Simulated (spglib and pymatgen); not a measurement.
Space group Fm-3m (No. 225); a = 6.2116 Å, b = 6.2116 Å, c = 6.2116 Å, α = 90.00°, β = 90.00°, γ = 90.00°

```
atom  site  symmetry       x       y       z
----  ----  --------  ------  ------  ------
Y       4b      m-3m  0.5000  0.5000  0.5000
Sb      4a      m-3m  0.0000  0.0000  0.0000
```

Task: Which reflections appear in the electron diffraction pattern down [100]?

Result: one of each Friedel pair, out to 0.97 1/Å (kinematic intensities, thin crystal, no double diffraction; above 0.5 % of the strongest):

```tsv
hkl	g (1/Å)	d (Å)	I (%)
020	0.322	3.106	100
002	0.322	3.106	100
022	0.455	2.196	55
0 2 -2	0.455	2.196	55
040	0.644	1.553	28
004	0.644	1.553	28
042	0.720	1.389	22
0 4 -2	0.720	1.389	22
024	0.720	1.389	22
0 2 -4	0.720	1.389	22
044	0.911	1.098	12
0 4 -4	0.911	1.098	12
060	0.966	1.035	11
006	0.966	1.035	11
```

Coordinates from mp-215 of the Materials Project (computed, not measured). By spglib and pymatgen, symprec 0.01 Å.
